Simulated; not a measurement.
# H-SiSi-Cl chair monolayer in a perpendicular field, part 2 of 3

Aim: how the H-SiSi-Cl chair monolayer screens a field along its normal, and what the field does to its bands. A positive field points along +c.

Plane-wave DFT, PBE-D3(BJ), built-in PAW (set soft_1); PAW set soft_1.

So far, gap on the k-mesh (eV): step 2 (relaxing the slab) 1.87.

**3. Single point, field 0**

A sawtooth potential applies the field, turning back in the middle of the vacuum. With the dipole correction the typed value is the field outside the slab. The induced dipole is small, so the SCF threshold is tight.

The cell differs from the one that the last finished run ended in (c 39.590 → 22.306 Å).

input.yaml

```yaml
crystal:
  lattice:
    - [3.8773436445, 0.0, 0.0]
    - [-1.9386718223, 3.3578780954, 0.0]
    - [0.0, 0.0, 22.3060957923]
  atoms:
    - { symbol: Cl, position: [0.6666666667, 0.3333333333, 0.4034771519] }
    - { symbol: Si, position: [0.6666666667, 0.3333333333, 0.4963207855] }
    - { symbol: Si, position: [0.3333333333, 0.6666666667, 0.529104921] }
    - { symbol: H, position: [0.3333333333, 0.6666666667, 0.5965228481] }
kpoints:
  mp_grid: { grid: [18, 18, 1] }
  band_path:
    path: [[0, 0, 0], [0.5, 0, 0], [0.33333333, 0.33333333, 0], [0, 0, 0]]
    npoints: 16
hamiltonian:
  xc: pbe
  dispersion: d3bj
  pseudopotentials: { kind: paw, paw: { folder: soft_1 } }
scf:
  occupations: { method: fermi_dirac, width: 0.02585 }
  convergence: { dr2_threshold: 1.0e-10 }
efield:
  axis: 3
  dipole_correction: true
  ramp_position: 0.97
  ramp_width: 0.06
  amplitude: 0
output:
  dos: { projected: true, e_range: [-6, 5] }
  write_potential: true
  write_density: true
  volumetric_format: npy
  elf: true
```

Started as:

```bash
dft run input.yaml --threads 2 --pin off --max-ram 3072MiB --backend cpu --events-out ev --progress --plain --runs-dir out
```

Numbers of over 12 decimals in the logs are rounded to 6 here.

The program printed:

```text
[...]
Crystal: 4 atoms, lattice volume = 290.417 Å³
Basis set: ecut = 420 eV, 5727 PW (Γ)
Bands: 12, of which v1, the nominal top of the filled ones, is band 8 counted from 1 (7 counted from 0)
Symmetry: 6 space group operations
[...]
k-points: 37 of 324 (time reversal used)
[...]
SCF iter   1: F=—  HF=-2369.339405 eV  |F-HF|=—  |Δ(HF+E_count)|=         —  Δρ=2.67e-2  dr2=1.88e0  ethr=3.10e-3  p=0.000 e·Å  D=1.18e-8 V/Å  ΔV_dip=-0.00 eV  dr2_dipole=2.90e-4  V_vac-E_F(+/−)=6.03/6.03 eV  ⟨swp⟩=11.6  Hψ=4837  notcnv=0
efield: sawtooth ramp at fractional position 0.9700 (set: `efield.ramp_position`, or a place that a band, a saddle search or an elastic batch's reference lends), width 0.0600; the density the first Hamiltonian is built on has a dipole p = 0.000 e·Å; the dipole correction subtracts the counter field D = 1.18e-8 V/Å, which shifts the + side's vacuum level by -0.00 eV against the − side's; the planar-averaged density in the ramp window peaks in size at 7.5e-7 e/Å³
[...]
SCF iter   2: F=—  HF=-2368.848684 eV  |F-HF|=—  |Δ(HF+E_count)|=   4.91e-1  Δρ=1.06e-2  dr2=2.67e-1  ethr=3.10e-3  p=0.015 e·Å  D=9.50e-3 V/Å  ΔV_dip=-0.21 eV  dr2_dipole=7.68e-3  V_vac-E_F(+/−)=4.89/5.10 eV  ⟨swp⟩=3.2  Hψ=1245  notcnv=0
[...]
SCF iter  11: F=-2368.790243 eV  HF=-2368.790243 eV  |F-HF|=1.41e-11  |Δ(HF+E_count)|=  8.64e-12  Δρ=1.53e-7  dr2=8.72e-11  ethr=1.00e-12  p=0.080 e·Å  D=4.99e-2 V/Å  ΔV_dip=-1.11 eV  dr2_dipole=3.64e-13  V_vac-E_F(+/−)=3.96/5.07 eV  ⟨swp⟩=3.9  Hψ=2366  notcnv=0
SCF 1 converged in 11 iterations: F = -2368.790243 eV  dr2 = 8.72e-11
[...]
NSCF: frozen V_eff on 49 k-points
efield: sawtooth ramp at fractional position 0.9700 (kept from the solve that this one continues, or follows in the run), width 0.0600; the density the first Hamiltonian is built on has a dipole p = 0.080 e·Å; the dipole correction subtracts the counter field D = 4.99e-2 V/Å, which shifts the + side's vacuum level by -1.11 eV against the − side's; the planar-averaged density in the ramp window peaks in size at 1.1e-6 e/Å³
[...]
SCF converged after 11 iterations
Free energy (F): -2368.790243 eV
[...]
Internal energy: -2368.790243 eV  (E = F + TS)
E sigma→0 (E₀):  -2368.790243 eV
Fermi energy:    -2.174372 eV
Dipole field:    D = 0.049898 V/Å  (p = 0.080084 e·Å, saw-weighted, corrected)
Work function:   Φ+ = 3.9572 eV   Φ− = 5.0703 eV
Levels:          The Fermi level and band energies are counted from a zero that moves with the ramp; work functions are not
[...]
--- Band table (eV; the first three rows and the last of 37) ---
  k-point 0: bands = [... 4 lower, -5.4545, -5.4545, -3.1043, -3.1043, -1.2336, 0.6092, 0.6110, 0.6110]
  k-point 1: bands = [... 4 lower, -5.5229, -5.4714, -3.3772, -3.1635, -1.0311, 0.5473, 0.7285, 0.7395]
  k-point 2: bands = [... 4 lower, -5.7220, -5.5200, -3.9273, -3.3162, -0.7269, 0.4316, 1.0680, 1.0957]
  k-point 36: bands = [... 4 lower, -7.0202, -6.9614, -5.4394, -5.3110, 0.4360, 1.2566, 2.0552, 3.4491]
```

Wall time 14 s (2 threads of Arm Neoverse V1, shared host); peak memory 0.49 GiB; 28 s of CPU time.

This step gave:

```yaml
dipole_along_the_normal: 0.08008 e·Å
gap_along_the_path: 1.871 eV
smallest_direct_gap_along_the_path: 1.871 eV
step_between_the_vacuum_levels: -1.113 eV
ionisation_energy_upper_face: 4.887 eV
electron_affinity_upper_face: 3.016 eV
ionisation_energy_lower_face: 6.000 eV
gap_the_smaller_of_path_and_mesh: 1.871 eV
```

Running mean over a fixed 2.5 Å (it still follows the layers) of the planar mean; the ramp of the sawtooth is left out. Electron's electrostatic potential energy less the Fermi level against z:

```
z (Å)  electron's electrostatic potential energy less the Fermi level (eV)
 2.97                                                                 5.07
 3.42                                                                 5.07
 3.87                                                                 5.07
 4.31                                                                 5.07
 4.76                                                                 5.07
 5.20                                                                 5.07
 5.65                                                                 5.07
 6.10                                                                 5.06
 6.54                                                                 5.02
 6.99                                                                 4.80
 7.44                                                                 3.91
 7.88                                                                 2.51
 8.33                                                                 1.27
 8.77                                                                0.590
 9.22                                                               -0.302
 9.67                                                                -1.78
10.11                                                                -3.13
10.56                                                                -4.36
11.00                                                                -5.31
11.30                                                                -5.79
11.75                                                                -5.52
12.19                                                                -4.27
12.64                                                                -2.16
13.09                                                                0.244
13.53                                                                 2.05
13.98                                                                 3.02
14.42                                                                 3.44
14.87                                                                 3.81
15.32                                                                 3.92
15.76                                                                 3.95
16.21                                                                 3.96
16.66                                                                 3.96
17.10                                                                 3.96
17.55                                                                 3.96
17.99                                                                 3.96
18.44                                                                 3.96
18.89                                                                 3.96
19.33                                                                 3.96
```

The density of states has structure finer than the step of the table below, so its rows give means over 0.25 eV, whole bins alone (the curve runs from -6 to 2.46 eV). Peaks (eV: height): -5.120: 7.17, -4.700: 13.9, -3.820: 3.61, -3.270: 7.91.

Density of states against energy, zero at the Fermi level of the run, which the smearing sets inside the gap; means over each step:

energy (eV), density of states (states/eV a cell) and a bar:
```
    -5.50        0.0 
    -5.25        3.2 ###################
    -5.00        2.4 ###############
    -4.75        5.0 ##############################
    -4.50        4.0 ########################
    -4.25        2.4 ##############
    -4.00        2.1 #############
    -3.75        2.6 ################
    -3.50        2.6 ################
    -3.25        4.8 #############################
    -3.00        2.0 ############
    -2.75        1.6 ##########
    -2.50        1.5 #########
    -2.25        1.6 #########
    -2.00        1.7 ##########
    -1.75        1.0 ######
    -1.50        0.7 ####
    -1.25        0.6 ####
    -1.00        0.3 ##
    -0.75        0.0 
    -0.50        0.0 
    -0.25        0.0 
     0.00        0.0 
     0.25        0.0 
     0.50        0.0 
     0.75        0.0 
     1.00        0.5 ###
     1.25        1.1 #######
     1.50        1.5 #########
     1.75        1.2 #######
     2.00        1.1 ######
     2.25        2.2 #############
```

Projected DOS per atom over height of the atomic layer and energy from the Fermi level. Layers: Cl Si Si H from below.

Values in states/eV, 22 rows by 4 columns, each cell a mean:
```
0.37 1.03 0.30 0.07
0.08 0.49 0.32 0.07
0.07 0.63 0.49 0.08
0.02 0.34 0.32 0.02
0.00 0.00 0.00 0.00
0.00 0.00 0.00 0.00
0.00 0.00 0.00 0.00
0.00 0.00 0.00 0.00
0.01 0.02 0.03 0.00
0.09 0.19 0.26 0.00
0.19 0.25 0.37 0.00
0.51 0.41 0.65 0.00
0.63 0.29 0.55 0.01
0.87 0.18 0.47 0.05
1.90 0.19 0.63 0.30
2.07 0.40 0.37 0.21
1.44 0.64 0.34 0.05
1.18 0.61 0.65 0.35
2.05 0.93 1.07 0.48
1.04 0.80 0.71 0.19
0.41 0.25 0.26 0.09
0.00 0.00 0.00 0.00
```
Columns: height of the atomic layer (Å) from 9 to 13.3 (not evenly spaced); rows upwards: energy from the Fermi level (eV) from -5.96 to 2.41.

Electronic bands along the path, in eV, zero at the Fermi level of the run, which the smearing sets inside the gap:

```
  point  band 5  band 6  band 7  band 8  band 9  band 10  band 11  band 12
      Γ   -3.28   -3.28   -0.93   -0.93    0.94     2.78     2.79     2.79
halfway   -4.29   -3.56   -2.91   -1.63    1.37     2.66     3.78     4.68
      M   -4.71   -3.82   -3.42   -2.05    0.96     2.19     3.81     5.49
halfway   -4.72   -4.36   -3.35   -2.72    2.35     2.66     3.84     4.48
      K   -4.85   -4.79   -3.27   -3.14    2.61     3.43     4.23     5.62
halfway   -4.45   -3.84   -2.95   -2.19    2.26     3.04     3.61     3.98
      Γ   -3.28   -3.28   -0.93   -0.93    0.94     2.78     2.79     2.79
```

The electronic bands as a text plot (rows in eV, shown from -8.4 to 2.8 only):

```
    2.6 |+++++++++++++++++        ++++++++++++++++++   ++++++++++
    2.1 |                 +++++++++                 +++++
    1.6 |    ++++++             ++                       ++++
    1.2 |++++      +++++++++++++                             ++++
    0.7 |
    0.2 |
   -0.2 |
   -0.7 |
   -1.2 |*******                                          *******
   -1.6 |   *   ******                                 ***  *
   -2.1 |    ***      ***********                   ***   **
   -2.6 |       ***              ***            ****   ***
   -3.0 |          ***              *******************
   -3.5 |**************************************       ***********
   -3.9 |      ****     **********               ***** ***
   -4.4 |*****************        ****      *****  **************
   -4.9 |          ***    ****************************
   -5.3 |             **********************
   -5.8 |
   -6.3 |
   -6.7 |************                               *************
   -7.2 |            ****                       ****
   -7.7 |                ***                 ***
   -8.1 |                   *****************
         Γ                   M           K                      Γ
```

ELF in the ca plane at fractional y = 0.333, with atoms of Cl and Si within 0.2 Å of it. It is the smooth field of the valence electrons, not physical close to the nuclei.

Values, 6 rows by 16 columns, each cell a mean:
```
0.00 0.00 0.03 0.50 0.86 0.59 0.60 0.74 0.16 0.05 0.01 0.00 0.00 0.00 0.00 0.00
0.00 0.00 0.05 0.61 0.62 0.76 0.41 0.45 0.10 0.00 0.00 0.00 0.00 0.00 0.00 0.00
0.00 0.00 0.05 0.60 0.74 0.75 0.44 0.55 0.11 0.01 0.00 0.00 0.00 0.00 0.00 0.00
0.00 0.00 0.02 0.41 0.79 0.46 0.62 0.75 0.20 0.16 0.03 0.00 0.00 0.00 0.00 0.00
0.00 0.00 0.00 0.05 0.15 0.07 0.44 0.57 0.39 0.59 0.15 0.00 0.00 0.00 0.00 0.00
0.00 0.00 0.01 0.12 0.34 0.14 0.50 0.63 0.34 0.48 0.11 0.00 0.00 0.00 0.00 0.00
```
Columns run along c (16.0 Å, from fractional 0.20 to 0.92 of the cell), rows up along a (3.9 Å). Atoms in or near the plane, at fractional coordinates: Cl at (0.40, 0.67), Si at (0.50, 0.67).

Valence density in the ca plane at fractional y = 0.333, with atoms of Cl and Si within 0.2 Å of it. It is the smooth field of the valence electrons, not physical close to the nuclei.

Ten steps, logarithmic in the rise over the least value, from '0' (0.0 e/Å³) to '9' (1.6 e/Å³), each cell a mean:
```
00000000000000013577765566765321100000000000
00000000000000024799987666765321000000000000
00000000000000136899998755665310000000000000
00000000000000136898998755665310000000000000
00000000000000025799987666765321000000000000
00000000000000013578765566765321100000000000
00000000000000002345443456665432110000000000
00000000000000000122222345555433210000000000
00000000000000000122222345555433210000000000
00000000000000001344433456665432110000000000
```
Columns run along c (16.0 Å, from fractional 0.09 to 0.81 of the cell), rows up along a (3.9 Å). Atoms in or near the plane, at fractional coordinates: Cl at (0.40, 0.67), Si at (0.50, 0.67).

Electrostatic potential energy in the ca plane at fractional y = 0.333, with atoms of Cl and Si within 0.2 Å of it. With pseudopotentials it is smooth inside the atoms' cores, unlike the true potential.

Ten even steps from '0' (-37 eV) to '9' (3 eV), each cell a mean:
```
99999999999888888767889999999999999999999999
99999999998411575102689999999999999999999999
99999999995000152040278999999999999999999999
99999999995000052151278999999999999999999999
99999999997300475101589999999999999999999999
99999999999877888656789999999999999999999999
99999999999999999888889999999999999999999999
99999999999999999988788999999999999999999999
99999999999999999988788999999999999999999999
99999999999999999888889999999999999999999999
```
Columns run along c (16.0 Å, from fractional 0.20 to 0.92 of the cell; values clipped at the 3rd and 97th percentile), rows up along a (3.9 Å). Atoms in or near the plane, at fractional coordinates: Cl at (0.40, 0.67), Si at (0.50, 0.67).

The gap is 1.87 eV, with the valence edge 4.89 eV and the conduction edge 3.02 eV under the upper vacuum level.

**4. Single point, field 0.1 V/Å**

input.yaml, as its differences from that of step 3:

```diff
@@ -25,7 +25,6 @@
   dipole_correction: true
-  ramp_position: 0.97
-  ramp_width: 0.06
-  amplitude: 0
+  ramp_position: 0.9108
+  ramp_width: 0.1466
+  amplitude: 0.1
 output:
-  dos: { projected: true, e_range: [-6, 5] }
   write_potential: true
@@ -33,2 +32 @@
   volumetric_format: npy
-  elf: true
```

The program printed:

```text
[...]
Crystal: 4 atoms, lattice volume = 290.417 Å³
Basis set: ecut = 420 eV, 5727 PW (Γ)
Bands: 12, of which v1, the nominal top of the filled ones, is band 8 counted from 1 (7 counted from 0)
Symmetry: 6 space group operations
[...]
k-points: 37 of 324 (time reversal used)
[...]
--- Band table (eV; the first three rows and the last of 37) ---
  k-point 0: bands = [... 4 lower, -5.4914, -5.4914, -3.1121, -3.1121, -1.2376, 0.6063, 0.6063, 0.6702]
  k-point 1: bands = [... 4 lower, -5.5587, -5.5081, -3.3856, -3.1715, -1.0353, 0.5536, 0.7348, 0.7821]
  k-point 2: bands = [... 4 lower, -5.7542, -5.5561, -3.9381, -3.3249, -0.7313, 0.4392, 1.0910, 1.1372]
  k-point 36: bands = [... 4 lower, -7.0479, -6.9701, -5.4668, -5.3292, 0.4325, 1.2635, 2.0668, 3.4445]
[key lines of the parts left out:]
SCF converged after 12 iterations
Free energy (F): -2368.799927 eV
Fermi energy:    -2.180006 eV
Dipole field:    D = 0.070767 V/Å  (p = 0.113578 e·Å, saw-weighted, corrected)
```

Elapsed: 14 s, on 2 threads; peak memory 0.47 GiB.

The dipole is 0.114 e·Å, 0.0335 e·Å from its value without field, and the gap 1.874 eV.

[end of part 2 of 3]

[Logs are printed without paths, hosts, clocks, repeated set-up lines and the standing remarks that a program may print on its own settings, such as how far it seeks lower states.]

[Hosts, paths, dates, database ids (printed as entryN), source tags and the programs' standing remarks are cut or masked in the printed files.]

[Maps of the electrostatic potential energy from the program leave out the sawtooth potential of an applied field or a dipole correction, so their vacuum need not be flat; planar profiles and work functions include it.]

[The density of states shown here was stored with 400 of the rows of the run's finer table, so its peaks can read low, often by over a quarter, or be missed, and its means over a window can be off by a tenth or more.]
